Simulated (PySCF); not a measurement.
Gas-phase reaction: 5 SiHCl ⇌ SiH2Cl + 3 SiH + SiCl4

Energies from PySCF, thermal terms from the rigid-rotor harmonic-oscillator model, ideal gas at 1 bar. † marks an energy on the PBE0/def2-TZVP geometry and frequencies; other levels use their own. CCSD(T) freezes the core. 6-31G* has spherical d functions here. Open shells (unrestricted): SiH2Cl (multiplicity 2), SiH (multiplicity 2); the rest are closed-shell singlets. Spin-orbit splitting is ignored; it lowers the true energy and changes the entropy of SiH. SiHCl, SiH2Cl: computed as isolated molecules; such fragments, hydroxides, amides, oligomers or adducts are transient or little studied in the gas. CCSD(T) isn't extrapolated to the basis-set limit. Warning, large T1 diagnostic: SiH (CCSD(T)/def2-TZVPP†).

HF/6-31G* gives ΔH°(298 K) = 37 kJ.

Problem. What do BLYP/def2-TZVP†, M06-2X/def2-TZVP†, CCSD(T)/def2-TZVPP† give?

Solution. BLYP/def2-TZVP†: 238 kJ; M06-2X/def2-TZVP†: 201 kJ; CCSD(T)/def2-TZVPP†: 173 kJ. For scale, ΔH°(298 K) is 37 kJ at this level, 222 kJ at ωB97M-V/def2-TZVP†, and runs from 18 to 433 kJ over the 20 levels computed († marks an energy on the PBE0/def2-TZVP geometry).
